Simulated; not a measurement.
# Se on Pt(100): change of the work function

How does Se on the hollow site change the work function of Pt(100) as the layer fills?

Main program and level: unnamed code; plane-wave DFT, PBE, built-in PAW.

**1. The starting structure**

The cell holds 4 atoms: 4 Pt. Its edges and angles: a = 2.772 Å, b = 2.772 Å, c = 23.880 Å, α = 90.0°, β = 90.0°, γ = 90.0°. Vacuum lies along c.

**2. The clean slab**

The bare slab comes first, as the zero from which every change is counted. The two lowest layers are held at bulk places and the upper ones relax. The dipole correction removes the false field that a one-sided slab makes across the periodic vacuum, so each face gets a flat vacuum level of its own.

input.yaml reads:

```yaml
crystal:
  lattice:
    - [2.7718585823, 0.0, 0.0]
    - [0.0, 2.7718585823, 0.0]
    - [0.0, 0.0, 23.88]
  atoms:
    - { symbol: Pt, position: [0.5, 0.5, 0.3768844221] }
    - { symbol: Pt, position: [0.0, 0.0, 0.458961474] }
    - { symbol: Pt, position: [0.5, 0.5, 0.541038526] }
    - { symbol: Pt, position: [0.0, 0.0, 0.6231155779] }
kpoints:
  mp_grid: { grid: [12, 12, 1] }
hamiltonian:
  xc: pbe
scf:
  occupations: { method: fermi_dirac, width: 0.1 }
  convergence: { dr2_threshold: 1.0e-08 }
efield:
  axis: 3
  dipole_correction: true
  ramp_position: 0.97
  ramp_width: 0.06
relax:
  f_tol: 0.02
  max_steps: 60
  constraints: [{ sites: [0, 1] }]
output:
  write_potential: true
  write_density: true
  volumetric_format: npy
```

Command:

```bash
dft run input.yaml --threads 4 --pin off --max-ram 16384MiB --backend cpu --events-out ev --progress --plain --runs-dir out
```

Numbers of over 12 decimals in the logs are rounded to 6 here.

The log of the run:

```text
Engine: dft, aarch64-unknown-linux-gnu
Pseudopotentials: kind: paw
Pseudopotential: Pt, paw, valence charge 18, recommended cutoff 420 eV (normal), Pt.paw
Functional definition: PBE
  parameter kappa = 0.804
  parameter beta = 0.066725
  exchange = pbe_x(kappa = kappa, mu = beta*pi^2/3)
  correlation = pbe_c(beta = beta)
Crystal: 4 atoms, lattice volume = 183.475 Å³
Basis set: ecut = 420 eV, 3659 PW (Γ), exchange–correlation on 40×40×320 points (8 copies of the dense FFT grid, shifted against one another)
Bands: 44, of which v1, the nominal top of the filled ones, is band 36 counted from 1 (35 counted from 0)
Symmetry: 8 space group operations
k-points: 28 of 144
Non-local potential: Pt, projectors of the file, l = 0: 3, l = 1: 2, l = 2: 2, l = 3: 1
PAW form: soft (Blöchl's): semilocal exchange-correlation on the pseudo side does not see the compensation charge
PAW one-centre angular grid: Pt, 590 points (default); XC on 64 Gauss nodes
Initial density: superposition of atomic densities (neutral atoms: chi_scale 0, normalization atom), corrected by the library's trained network
Initial wavefunctions: pseudopotential atomic-orbital guess
Functional: x = pbe(κ = 0.804, μ = 0.219515), c = pbe(β = 0.066725)
SCF iter   1: F=—  HF=-50090.468609 eV  |F-HF|=—  |Δ(HF+E_count)|=         —  Δρ=8.04e-3  dr2=7.30e-1  ethr=1.77e-3  p=0.000 e·Å  D=1.04e-13 V/Å  ΔV_dip=-0.00 eV  dr2_dipole=4.98e-7  V_vac-E_F(+/−)=5.19/5.19 eV  ⟨swp⟩=8.3  Hψ=5558  notcnv=0  defer=9
efield: sawtooth ramp at fractional position 0.9700 (set: `efield.ramp_position`, or a place that a band, a saddle search or an elastic batch's reference lends), width 0.0600; the density the first Hamiltonian is built on has a dipole p = 0.000 e·Å; the dipole correction subtracts the counter field D = 1.04e-13 V/Å, which shifts the + side's vacuum level by -0.00 eV against the − side's; the planar-averaged density in the ramp window peaks in size at 3.8e-6 e/Å³
preconditioner: auto → LDOS  [metal: Δε(μ)=0.022 eV  Ē_g=7.459 eV  σ=0.100 eV  W_gap=0.05  n_scr=36 (ndim 8)  ℏωp=17.3 eV  f_vac=0.607  D(μ)=6.87/eV (n_scr^D=54)  β→1.0]
SCF iter   2: F=—  HF=-50090.449355 eV  |F-HF|=—  |Δ(HF+E_count)|=   1.93e-2  Δρ=5.49e-3  dr2=9.54e-2  ethr=1.01e-3  p=0.000 e·Å  D=3.52e-5 V/Å  ΔV_dip=-0.00 eV  dr2_dipole=5.42e-7  V_vac-E_F(+/−)=5.66/5.67 eV  ⟨swp⟩=2.4  Hψ=1628  notcnv=0  defer=30
SCF iter   3: F=—  HF=-50090.441055 eV  |F-HF|=—  |Δ(HF+E_count)|=   8.30e-3  Δρ=1.95e-3  dr2=6.90e-2  ethr=1.33e-4  p=0.000 e·Å  D=4.87e-6 V/Å  ΔV_dip=-0.00 eV  dr2_dipole=4.18e-8  V_vac-E_F(+/−)=5.55/5.55 eV  ⟨swp⟩=2.0  Hψ=1911  notcnv=0  defer=30
SCF iter   4: F=—  HF=-50090.437309 eV  |F-HF|=—  |Δ(HF+E_count)|=   3.75e-3  Δρ=6.62e-4  dr2=1.10e-3  ethr=9.59e-5  p=0.000 e·Å  D=7.89e-7 V/Å  ΔV_dip=-0.00 eV  dr2_dipole=9.83e-10  V_vac-E_F(+/−)=5.66/5.66 eV  ⟨swp⟩=1.8  Hψ=1304  notcnv=0  defer=30
SCF iter   5: F=—  HF=-50090.437574 eV  |F-HF|=—  |Δ(HF+E_count)|=   2.65e-4  Δρ=2.48e-4  dr2=1.11e-4  ethr=1.52e-6  p=0.000 e·Å  D=8.19e-7 V/Å  ΔV_dip=-0.00 eV  dr2_dipole=2.05e-10  V_vac-E_F(+/−)=5.65/5.65 eV  ⟨swp⟩=2.8  Hψ=2122  notcnv=0  defer=30
SCF iter   6: F=—  HF=-50090.437595 eV  |F-HF|=—  |Δ(HF+E_count)|=   2.06e-5  Δρ=5.85e-5  dr2=1.53e-5  ethr=1.55e-7  p=-0.000 e·Å  D=-4.67e-8 V/Å  ΔV_dip=0.00 eV  dr2_dipole=3.46e-11  V_vac-E_F(+/−)=5.64/5.64 eV  ⟨swp⟩=2.1  Hψ=1826  notcnv=0  defer=30
SCF iter   7: F=—  HF=-50090.437619 eV  |F-HF|=—  |Δ(HF+E_count)|=   2.43e-5  Δρ=2.04e-5  dr2=1.14e-6  ethr=2.12e-8  p=-0.000 e·Å  D=-2.67e-7 V/Å  ΔV_dip=0.00 eV  dr2_dipole=3.82e-11  V_vac-E_F(+/−)=5.64/5.64 eV  ⟨swp⟩=2.3  Hψ=1864  notcnv=0  defer=30
SCF iter   8: F=—  HF=-50090.437617 eV  |F-HF|=—  |Δ(HF+E_count)|=   1.89e-6  Δρ=8.32e-6  dr2=3.11e-7  ethr=1.58e-9  p=0.000 e·Å  D=8.03e-9 V/Å  ΔV_dip=-0.00 eV  dr2_dipole=2.56e-13  V_vac-E_F(+/−)=5.64/5.64 eV  ⟨swp⟩=3.0  Hψ=2287  notcnv=0  defer=28
SCF iter   9: F=—  HF=-50090.437617 eV  |F-HF|=—  |Δ(HF+E_count)|=   1.58e-8  Δρ=1.89e-6  dr2=2.08e-8  ethr=4.31e-10  p=-0.000 e·Å  D=-4.39e-8 V/Å  ΔV_dip=0.00 eV  dr2_dipole=1.32e-12  V_vac-E_F(+/−)=5.64/5.64 eV  ⟨swp⟩=2.0  Hψ=1753  notcnv=0  defer=28
SCF iter  10: F=-50090.437617 eV  HF=-50090.437617 eV  |F-HF|=2.75e-9  |Δ(HF+E_count)|=   8.80e-9  Δρ=3.52e-7  dr2=3.02e-10  ethr=1.39e-11  p=-0.000 e·Å  D=-1.79e-8 V/Å  ΔV_dip=0.00 eV  dr2_dipole=1.19e-13  V_vac-E_F(+/−)=5.64/5.64 eV  ⟨swp⟩=10.2  Hψ=8697  notcnv=0
SCF 1 converged in 10 iterations: F = -50090.437617 eV  dr2 = 3.02e-10
  greatest PAW one-centre occupation: 1.000 electrons in one spin orbital (limit 2), on the Pt atom at site 2 (counted from 0), in its partial waves of l = 0
relax step   1: F+E_penalty+E_count = -50090.43761743 eV  Δ(F+E_penalty+E_count) = +0.000e0 eV  max|allowed force component| = 2.113e-1 eV/Å  Δτ_max = 0.0000 Å  (10 SCF iters, accepted)
Initial density: handed on by an earlier stage of this run
Initial wavefunctions: those handed on with the density
iter 1 solved again at ethr=1.68e-4 eV; its pass at ethr=3.10e-3 eV (dr2=1.21e-1 eV) is discarded
SCF iter   1: F=—  HF=-50090.448861 eV  |F-HF|=—  |Δ(HF+E_count)|=         —  Δρ=7.20e-3  dr2=1.44e-1  ethr=1.68e-4  p=0.000 e·Å  D=1.16e-7 V/Å  ΔV_dip=-0.00 eV  dr2_dipole=2.86e-2  V_vac-E_F(+/−)=5.68/5.68 eV  ⟨swp⟩=2.0  Hψ=4900  notcnv=0  defer=32
efield: sawtooth ramp at fractional position 0.9700 (set: `efield.ramp_position`, or a place that a band, a saddle search or an elastic batch's reference lends), width 0.0600; the density the first Hamiltonian is built on has a dipole p = 0.000 e·Å; the dipole correction subtracts the counter field D = 1.16e-7 V/Å, which shifts the + side's vacuum level by -0.00 eV against the − side's; the planar-averaged density in the ramp window peaks in size at 7.2e-7 e/Å³
eigensolver tolerance schedule calibrated: the retry pair's looser diagonalisation under-reported the residual by θ = 0.16 (0.12/decade); ethr = c·dr2/N_el runs at the constant in force after the calibration composes with the one it found (an armed cap, an earlier calibration), c = 6.5e-2
preconditioner: auto → LDOS  [metal: Δε(μ)=0.007 eV  Ē_g=7.403 eV  σ=0.100 eV  W_gap=0.02  n_scr=36 (ndim 8)  ℏωp=17.3 eV  f_vac=0.602  D(μ)=7.40/eV (n_scr^D=64)  β→1.0]
SCF iter   2: F=—  HF=-50090.446790 eV  |F-HF|=—  |Δ(HF+E_count)|=   2.07e-3  Δρ=3.16e-3  dr2=5.27e-2  ethr=1.30e-4  p=0.004 e·Å  D=4.28e-3 V/Å  ΔV_dip=-0.10 eV  dr2_dipole=1.12e-2  V_vac-E_F(+/−)=5.57/5.67 eV  ⟨swp⟩=2.0  Hψ=2079  notcnv=0  defer=32
[...]
SCF iter   4: F=—  HF=-50090.445358 eV  |F-HF|=—  |Δ(HF+E_count)|=   1.13e-3  Δρ=1.63e-4  dr2=6.22e-5  ethr=9.24e-6  p=-0.000 e·Å  D=-5.09e-5 V/Å  ΔV_dip=0.00 eV  dr2_dipole=3.74e-6  V_vac-E_F(+/−)=5.65/5.65 eV  ⟨swp⟩=2.0  Hψ=1819  notcnv=0  defer=33
SCF iter   5: F=—  HF=-50090.445347 eV  |F-HF|=—  |Δ(HF+E_count)|=   1.14e-5  Δρ=5.80e-5  dr2=2.88e-5  ethr=8.64e-8  p=-0.000 e·Å  D=-5.54e-5 V/Å  ΔV_dip=0.00 eV  dr2_dipole=1.59e-7  V_vac-E_F(+/−)=5.65/5.65 eV  ⟨swp⟩=3.0  Hψ=2355  notcnv=0  defer=33
SCF iter   6: F=—  HF=-50090.445350 eV  |F-HF|=—  |Δ(HF+E_count)|=   3.11e-6  Δρ=2.93e-5  dr2=1.00e-5  ethr=4.00e-8  p=-0.000 e·Å  D=-9.50e-5 V/Å  ΔV_dip=0.00 eV  dr2_dipole=4.97e-10  V_vac-E_F(+/−)=5.65/5.65 eV  ⟨swp⟩=1.0  Hψ=1199  notcnv=0  defer=33
SCF iter   7: F=—  HF=-50090.445343 eV  |F-HF|=—  |Δ(HF+E_count)|=   6.53e-6  Δρ=1.44e-5  dr2=1.38e-6  ethr=1.39e-8  p=-0.000 e·Å  D=-1.18e-4 V/Å  ΔV_dip=0.00 eV  dr2_dipole=5.10e-9  V_vac-E_F(+/−)=5.65/5.65 eV  ⟨swp⟩=1.1  Hψ=1219  notcnv=0  defer=33
SCF iter   8: F=—  HF=-50090.445344 eV  |F-HF|=—  |Δ(HF+E_count)|=   6.77e-7  Δρ=5.00e-6  dr2=9.92e-8  ethr=1.91e-9  p=-0.000 e·Å  D=-1.35e-4 V/Å  ΔV_dip=0.00 eV  dr2_dipole=3.42e-10  V_vac-E_F(+/−)=5.65/5.65 eV  ⟨swp⟩=2.0  Hψ=1449  notcnv=0  defer=33
SCF iter   9: F=—  HF=-50090.445344 eV  |F-HF|=—  |Δ(HF+E_count)|=   1.17e-7  Δρ=1.59e-6  dr2=1.06e-8  ethr=1.38e-10  p=-0.000 e·Å  D=-1.32e-4 V/Å  ΔV_dip=0.00 eV  dr2_dipole=1.56e-10  V_vac-E_F(+/−)=5.65/5.65 eV  ⟨swp⟩=2.1  Hψ=1693  notcnv=0  defer=33
SCF iter  10: F=-50090.445344 eV  HF=-50090.445344 eV  |F-HF|=4.93e-9  |Δ(HF+E_count)|=   2.56e-8  Δρ=6.75e-7  dr2=2.59e-9  ethr=1.39e-11  p=-0.000 e·Å  D=-1.31e-4 V/Å  ΔV_dip=0.00 eV  dr2_dipole=4.34e-11  V_vac-E_F(+/−)=5.65/5.65 eV  ⟨swp⟩=9.1  Hψ=7976  notcnv=0
SCF 3 converged in 10 iterations: F = -50090.445344 eV  dr2 = 2.59e-9
relax step   3: F+E_penalty+E_count = -50090.44534417 eV  Δ(F+E_penalty+E_count) = -7.708e-3 eV  max|allowed force component| = 2.648e-2 eV/Å  Δτ_max = 0.0673 Å  (10 SCF iters, accepted)
SCF iter   1: F=—  HF=-50090.445437 eV  |F-HF|=—  |Δ(HF+E_count)|=         —  Δρ=3.18e-4  dr2=1.94e-4  ethr=7.05e-6  p=-0.000 e·Å  D=-1.31e-4 V/Å  ΔV_dip=0.00 eV  dr2_dipole=2.64e-5  V_vac-E_F(+/−)=5.66/5.65 eV  ⟨swp⟩=2.1  Hψ=2394  notcnv=0  defer=32
efield: sawtooth ramp at fractional position 0.9700 (set: `efield.ramp_position`, or a place that a band, a saddle search or an elastic batch's reference lends), width 0.0600; the density the first Hamiltonian is built on has a dipole p = -0.000 e·Å; the dipole correction subtracts the counter field D = -1.31e-4 V/Å, which shifts the + side's vacuum level by +0.00 eV against the − side's; the planar-averaged density in the ramp window peaks in size at 4.8e-7 e/Å³
preconditioner: auto → LDOS  [metal: Δε(μ)=0.022 eV  Ē_g=7.459 eV  σ=0.100 eV  W_gap=0.06  n_scr=36 (ndim 8)  ℏωp=17.3 eV  f_vac=0.605  D(μ)=7.26/eV (n_scr^D=64)  β→1.0]
SCF iter   2: F=—  HF=-50090.445425 eV  |F-HF|=—  |Δ(HF+E_count)|=   1.19e-5  Δρ=1.34e-4  dr2=8.54e-5  ethr=2.70e-7  p=0.000 e·Å  D=5.04e-5 V/Å  ΔV_dip=-0.00 eV  dr2_dipole=1.99e-5  V_vac-E_F(+/−)=5.65/5.65 eV  ⟨swp⟩=2.9  Hψ=2553  notcnv=0  defer=32
SCF iter   3: F=—  HF=-50090.445416 eV  |F-HF|=—  |Δ(HF+E_count)|=   9.02e-6  Δρ=4.28e-5  dr2=1.09e-5  ethr=1.19e-7  p=-0.000 e·Å  D=-1.63e-4 V/Å  ΔV_dip=0.00 eV  dr2_dipole=2.88e-7  V_vac-E_F(+/−)=5.66/5.65 eV  ⟨swp⟩=2.0  Hψ=1825  notcnv=0  defer=32
SCF iter   4: F=—  HF=-50090.445411 eV  |F-HF|=—  |Δ(HF+E_count)|=   5.54e-6  Δρ=1.49e-5  dr2=5.94e-7  ethr=1.51e-8  p=-0.000 e·Å  D=-1.36e-4 V/Å  ΔV_dip=0.00 eV  dr2_dipole=3.80e-9  V_vac-E_F(+/−)=5.66/5.65 eV  ⟨swp⟩=2.0  Hψ=1747  notcnv=0  defer=32
SCF iter   5: F=—  HF=-50090.445412 eV  |F-HF|=—  |Δ(HF+E_count)|=   1.84e-6  Δρ=5.87e-6  dr2=3.03e-7  ethr=8.25e-10  p=-0.000 e·Å  D=-1.31e-4 V/Å  ΔV_dip=0.00 eV  dr2_dipole=1.47e-9  V_vac-E_F(+/−)=5.66/5.65 eV  ⟨swp⟩=2.9  Hψ=2117  notcnv=0  defer=32
SCF iter   6: F=—  HF=-50090.445412 eV  |F-HF|=—  |Δ(HF+E_count)|=   4.17e-8  Δρ=3.53e-6  dr2=1.11e-7  ethr=4.20e-10  p=-0.000 e·Å  D=-1.33e-4 V/Å  ΔV_dip=0.00 eV  dr2_dipole=7.73e-10  V_vac-E_F(+/−)=5.66/5.65 eV  ⟨swp⟩=1.1  Hψ=1201  notcnv=0  defer=32
SCF iter   7: F=-50090.445413 eV  HF=-50090.445413 eV  |F-HF|=8.53e-9  |Δ(HF+E_count)|=   3.68e-8  Δρ=1.34e-6  dr2=8.34e-9  ethr=1.39e-11  p=-0.000 e·Å  D=-1.32e-4 V/Å  ΔV_dip=0.00 eV  dr2_dipole=3.90e-12  V_vac-E_F(+/−)=5.66/5.65 eV  ⟨swp⟩=9.0  Hψ=8757  notcnv=0
SCF 4 converged in 7 iterations: F = -50090.445413 eV  dr2 = 8.34e-9
relax step   4: F+E_penalty+E_count = -50090.44541254 eV  Δ(F+E_penalty+E_count) = -6.837e-5 eV  max|allowed force component| = 8.249e-4 eV/Å  Δτ_max = 0.0046 Å  (7 SCF iters, accepted)
NSCF: frozen V_eff on 28 k-points
the band table was solved once a step of the walk had ended and its energy, with any forces and stress, was formed, with the checks that follow a solve (6532 applications of the Hamiltonian). They found nothing against the state; the energy, forces and stress were not computed again (output.eigenvalues in the input reference)
WARN: The output density's exchange-correlation potential varies sharply where the density is thin. Do not read a vacuum level from v_tot or v_xc, or from such a field of the output density. On a cell that repeats whose density bears no net charge and no dipole along the vacuum's axis use v_es (v_loc + v_h of the components); under efield.dipole_correction with no amplitude use v_es + v_field, which holds any externa [...]
SCF converged after 7 iterations
Free energy (F): -50090.445413 eV
Harris-Foulkes:  -50090.445413 eV  (|F-HF|=8.53e-9)
Internal energy: -50090.216692 eV  (E = F + TS)
E sigma→0 (E₀):  -50090.331052 eV
Entropy (-TS):   -0.228721 eV (-57.180 meV/atom)
Fermi energy:    3.855133 eV
Dipole field:    D = -0.000129 V/Å  (p = -0.000131 e·Å, saw-weighted, corrected)
Work function:   Φ+ = 5.6553 eV   Φ− = 5.6522 eV
Levels:          The Fermi level and band energies are counted from a zero that moves with the ramp; work functions are not
--- Per-component energies (eV) ---
  E_band       = -1889.403345
  E_kinetic    = 2546.711662
  E_local      = -116444.306202  (includes V_loc(G=0)·N_el)
  E_nonlocal   = 801.046174
  E_hartree    = 56784.297527
  E_xc         = -1043.845394
  E_vxc        = -1206.741734  (∫ρ·V_xc dr)
  E_paw        = -37816.425362  (= ΣΔE_a)
  E_vpaw       = -1154.697666  (= ΣTr[D̂ρ^β])
  E_aug_tail   = 0.000804  (compensation charges beyond the density's cutoff)
  E_efield     = 0.000000  (sawtooth field / dipole correction)
  E_vefield    = 0.000241  (∫n·V_field dr)
  E_ewald      = 45082.304099
  E_smearing   = -0.228721  (= −TS)
  E_closure    = -0.000000  (closes the sum)
  Σ components = -50090.445413   (vs F -50090.445413, Δ=0.00e0)
--- Forces (eV/Å), atoms counted from 1 ---
  atom   1  Pt    -0.00000000     0.00000000    -0.09145915
  atom   2  Pt     0.00000000     0.00000000     0.09063185
  atom   3  Pt     0.00000000     0.00000000     0.00002566
  atom   4  Pt     0.00000000     0.00000000     0.00082491
  max |Σ_I F_I| component: 2.33e-5 eV/Å
--- Band table (eV; the first three rows and the last of 28) ---
  k-point 0: bands = [... 32 lower, 3.1245, 3.2159, 3.2159, 3.8341, 4.0018, 4.1157, 4.1157, 4.1269, ... 4 higher]
  k-point 1: bands = [... 32 lower, 2.7441, 2.7810, 3.4747, 3.5937, 3.6566, 3.8896, 4.1778, 4.7078, ... 4 higher]
  k-point 2: bands = [... 32 lower, 2.4631, 2.4811, 3.4027, 3.4128, 3.4257, 3.8354, 4.1687, 5.6199, ... 4 higher]
  k-point 27: bands = [... 32 lower, 4.3781, 4.3925, 4.9579, 4.9788, 7.2040, 7.2040, 9.9928, 9.9928, ... 4 higher]
--- Relaxed structure (4 steps of the walk, 4 accepted, 0 SCFs on fresh bases) ---
  F+E_penalty+E_count = -50090.44541254 eV   max|allowed force component| = 8.249e-4 eV/Å
  atoms:
    - { symbol: Pt, position: [0.5, 0.5, 0.3768844221] }
    - { symbol: Pt, position: [0.0, 0.0, 0.458961474] }
    - { symbol: Pt, position: [0.5, 0.5, 0.542925] }
    - { symbol: Pt, position: [0, 0.0, 0.625565] }
```

It took 25 s on 4 threads of Arm Neoverse V1, shared host; peak memory 0.52 GiB; 93 s of CPU time.

Relaxation path:

```csv
step,energy less that of the first step (eV),largest force component (eV/Å)
1,0.0000,0.2113
2,0.0000,0.1645
3,-0.0077,0.0265
4,-0.0078,0.0008
```

Forces are held to the 8 operations that the run works with; a distortion that breaks them can't arise in this run.

The atoms that moved most (Å):

```csv
atom,dx,dy,dz,length
Pt4,0.000,0.000,0.058,0.058
Pt3,0.000,0.000,0.045,0.045
```

Numbers from this step:

```yaml
energy_at_zero_smearing: -50090.3311 eV
work_function_upper_face: 5.655 eV
dipole_along_the_normal: -1.31e-4 e·Å
```

Running mean over 1.96 Å of the planar mean; the ramp of the sawtooth is left out. Table of electron's electrostatic potential energy less the Fermi level by z:

```csv
z (Å),electron's electrostatic potential energy less the Fermi level (eV)
3.0,5.65
3.5,5.65
4.0,5.65
4.5,5.65
5.0,5.65
5.5,5.64
6.0,5.61
6.5,5.48
7.0,4.96
7.5,2.59
8.0,-3.03
8.5,-8.79
9.0,-11.3
9.5,-11.8
10.0,-12.0
10.5,-12.1
11.0,-12.1
11.5,-11.9
12.0,-11.7
12.5,-11.9
13.0,-12.1
13.5,-12.0
14.0,-11.8
14.5,-11.7
15.0,-11.1
15.5,-8.20
16.0,-2.23
16.5,3.06
17.0,5.07
17.5,5.51
18.0,5.62
18.5,5.65
19.0,5.65
19.5,5.65
20.0,5.66
20.5,5.66
```

The relaxation took 4 steps and lowered the energy by 0.0078 eV; the largest force on the free atoms ends at 8.2e-4 eV/Å.

The work function of the upper face is 5.66 eV.

[end of part 1 of 4]

[Logs are printed without paths, hosts, clocks, repeated set-up lines and the standing remarks that a program may print on its own settings, such as how far it seeks lower states.]

[Hosts, paths, dates, database ids (printed as entryN), source tags and the programs' standing remarks are cut or masked in the printed files.]

[Maps of the electrostatic potential energy from the program leave out the sawtooth potential of an applied field or a dipole correction, so their vacuum need not be flat; planar profiles and work functions include it.]
